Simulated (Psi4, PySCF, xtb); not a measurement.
Approach curve of the dimer CH3Cl ··· CF4 (SMILES CCl and FC(F)(F)F). Monomers: optimised at B3LYP-D3(BJ) (def2-TZVP), held rigid. Orientation: lowest of the rigid-body minima from ten starts at GFN2-xTB. Only R, the distance of the centres of mass, is varied, so the lowest point isn't the relaxed dimer.

Geometry at R = 3.57 Å (first 5 atoms: monomer A):
```
10

C     -0.1538    -0.0020     0.0027
Cl     1.6402     0.0217    -0.0286
H     -0.5009    -0.6535    -0.7935
H     -0.4738    -0.3776     0.9698
H     -0.5117     1.0115    -0.1504
F      0.8939     2.2014    -2.4405
C      1.5335     1.3995    -3.2804
F      2.8006     1.2890    -2.9065
F      0.9636     0.2024    -3.2695
F      1.4755     1.9055    -4.5044
```

Computed with: SCS-MP2/aug-cc-pVDZ = Psi4 with DF-SCS-MP2/aug-cc-pVDZ, frozen core, counterpoise-corrected; PBE/def2-TZVP, counterpoise-corrected (Psi4); RHF/STO-3G = restricted Hartree-Fock/STO-3G, no counterpoise correction in PySCF; GFN1-xTB (xtb); RMP2/6-31G* = restricted MP2 (frozen core)/6-31G*, spherical d, no counterpoise correction in PySCF.

Interaction energies in kcal/mol (negative: bound); R is the distance of the centres of mass, d the H5···F6 distance.

```json
[
 {"R / Å": "2.97", "d / Å": "2.39", "SCS-MP2/aug-cc-pVDZ": "9.05", "PBE/def2-TZVP": "9.32", "RHF/STO-3G": "5.05", "GFN1-xTB": "2.59", "RMP2/6-31G*": "6.02"},
 {"R / Å": "3.21", "d / Å": "2.61", "SCS-MP2/aug-cc-pVDZ": "2.97", "PBE/def2-TZVP": "3.45", "RHF/STO-3G": "1.13", "GFN1-xTB": "0.09", "RMP2/6-31G*": "0.71"},
 {"R / Å": "3.35", "d / Å": "2.74", "SCS-MP2/aug-cc-pVDZ": "1.24", "PBE/def2-TZVP": "1.74", "RHF/STO-3G": "0.26", "GFN1-xTB": "-0.43", "RMP2/6-31G*": "-0.62"},
 {"R / Å": "3.57", "d / Å": "2.94", "SCS-MP2/aug-cc-pVDZ": "-0.10", "PBE/def2-TZVP": "0.35", "RHF/STO-3G": "-0.24", "GFN1-xTB": "-0.70", "RMP2/6-31G*": "-1.41"},
 {"R / Å": "3.76", "d / Å": "3.12", "SCS-MP2/aug-cc-pVDZ": "-0.53", "PBE/def2-TZVP": "-0.15", "RHF/STO-3G": "-0.32", "GFN1-xTB": "-0.71", "RMP2/6-31G*": "-1.44"},
 {"R / Å": "3.99", "d / Å": "3.33", "SCS-MP2/aug-cc-pVDZ": "-0.66", "PBE/def2-TZVP": "-0.36", "RHF/STO-3G": "-0.29", "GFN1-xTB": "-0.64", "RMP2/6-31G*": "-1.18"},
 {"R / Å": "4.26", "d / Å": "3.59", "SCS-MP2/aug-cc-pVDZ": "-0.60", "PBE/def2-TZVP": "-0.37", "RHF/STO-3G": "-0.22", "GFN1-xTB": "-0.53", "RMP2/6-31G*": "-0.82"},
 {"R / Å": "4.59", "d / Å": "3.90", "SCS-MP2/aug-cc-pVDZ": "-0.45", "PBE/def2-TZVP": "-0.28", "RHF/STO-3G": "-0.15", "GFN1-xTB": "-0.41", "RMP2/6-31G*": "-0.49"},
 {"R / Å": "5.08", "d / Å": "4.38", "SCS-MP2/aug-cc-pVDZ": "-0.27", "PBE/def2-TZVP": "-0.15", "RHF/STO-3G": "-0.09", "GFN1-xTB": "-0.26", "RMP2/6-31G*": "-0.23"},
 {"R / Å": "5.78", "d / Å": "5.06", "SCS-MP2/aug-cc-pVDZ": "-0.13", "PBE/def2-TZVP": "-0.05", "RHF/STO-3G": "-0.05", "GFN1-xTB": "-0.13", "RMP2/6-31G*": "-0.10"},
 {"R / Å": "6.78", "d / Å": "6.04", "SCS-MP2/aug-cc-pVDZ": "-0.05", "PBE/def2-TZVP": "-0.01", "RHF/STO-3G": "-0.02", "GFN1-xTB": "-0.05", "RMP2/6-31G*": "-0.04"},
 {"R / Å": "8.10", "d / Å": "7.34", "SCS-MP2/aug-cc-pVDZ": "-0.02", "PBE/def2-TZVP": "0.00", "RHF/STO-3G": "-0.01", "GFN1-xTB": "-0.01", "RMP2/6-31G*": "-0.01"}
]
```

Lowest grid point: SCS-MP2/aug-cc-pVDZ -0.66 kcal/mol at R = 3.99 Å; PBE/def2-TZVP -0.37 kcal/mol at R = 4.26 Å; RHF/STO-3G -0.32 kcal/mol at R = 3.76 Å; GFN1-xTB -0.71 kcal/mol at R = 3.76 Å; RMP2/6-31G* -1.44 kcal/mol at R = 3.76 Å.
